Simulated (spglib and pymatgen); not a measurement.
Rb$_{2}$CoF$_{6}$ structure problem

Data:

```cif
data_CoF6Rb2
_chemical_formula_sum 'Rb2 Co1 F6'
_space_group_name_H-M_alt 'P 1'
_space_group_IT_number 1
_cell_length_a 5.96543
_cell_length_b 5.96543
_cell_length_c 5.96543
_cell_angle_alpha 120.947
_cell_angle_beta 120.947
_cell_angle_gamma 88.367
loop_
_space_group_symop_operation_xyz
  'x, y, z'
loop_
_atom_site_label
_atom_site_type_symbol
_atom_site_fract_x
_atom_site_fract_y
_atom_site_fract_z
_atom_site_occupancy
Rb1 Rb 0.75000 0.25000 0.50000 1
Rb2 Rb 0.25000 0.75000 0.50000 1
Co1 Co 0.00000 0.00000 0.00000 1
F1 F 0.78615 0.21385 0.00000 1
F2 F 0.21385 0.78615 0.00000 1
F3 F 0.21385 0.21385 0.42770 1
F4 F 0.78615 0.78615 0.57230 1
F5 F 0.21277 0.21277 0.00000 1
F6 F 0.78723 0.78723 0.00000 1
```

Task: Reduce this cell to its standard setting and name the space group.

Result: Tetragonal, point group 4/mmm, Pearson symbol tI18; the primitive cell holds 9 atoms. Sites, in one of the equivalent choices of origin:

Space group I4/mmm (No. 139); a = b = 5.8798 Å, c = 8.5558 Å, α = β = γ = 90.00°

| atom | site | symmetry | x | y | z |
|---|---|---|---|---|---|
| Rb | 4d | -4m2 | 0.0000 | 0.5000 | 0.2500 |
| Co | 2a | 4/mmm | 0.0000 | 0.0000 | 0.0000 |
| F | 8h | m.2m | 0.2138 | 0.2138 | 0.0000 |
| F | 4e | 4mm | 0.0000 | 0.0000 | 0.2128 |

Structure: Materials Project mp-560878, relaxed with DFT. (spglib and pymatgen; tolerance 0.01 Å.)
